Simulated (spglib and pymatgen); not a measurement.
DyCoSn in Pnma

Space group Pnma (No. 62); a = 7.342 Å, b = 4.569 Å, c = 7.526 Å, α = β = γ = 90.00°

| atom | site | symmetry | x | y | z |
|---|---|---|---|---|---|
| Dy | 4c | .m. | 0.4814 | 0.2500 | 0.2145 |
| Co | 4c | .m. | 0.1566 | 0.2500 | 0.9329 |
| Sn | 4c | .m. | 0.2115 | 0.7500 | 0.0997 |

### Question
Generate every atomic position in the conventional cell.

### Answer
12 atoms, in fractional coordinates:

| atom | x | y | z |
|---|---|---|---|
| Dy | 0.0186 | 0.7500 | 0.7145 |
| Dy | 0.4814 | 0.2500 | 0.2145 |
| Dy | 0.5186 | 0.7500 | 0.7855 |
| Dy | 0.9814 | 0.2500 | 0.2855 |
| Co | 0.1566 | 0.2500 | 0.9329 |
| Co | 0.3434 | 0.7500 | 0.4329 |
| Co | 0.6566 | 0.2500 | 0.5671 |
| Co | 0.8434 | 0.7500 | 0.0671 |
| Sn | 0.2115 | 0.7500 | 0.0997 |
| Sn | 0.2885 | 0.2500 | 0.5997 |
| Sn | 0.7115 | 0.7500 | 0.4003 |
| Sn | 0.7885 | 0.2500 | 0.9003 |

The structure is the DFT-relaxed one (GGA, GGA+U or r2SCAN) of Materials Project entry mp-22228. Worked out with spglib and pymatgen to 0.01 Å.
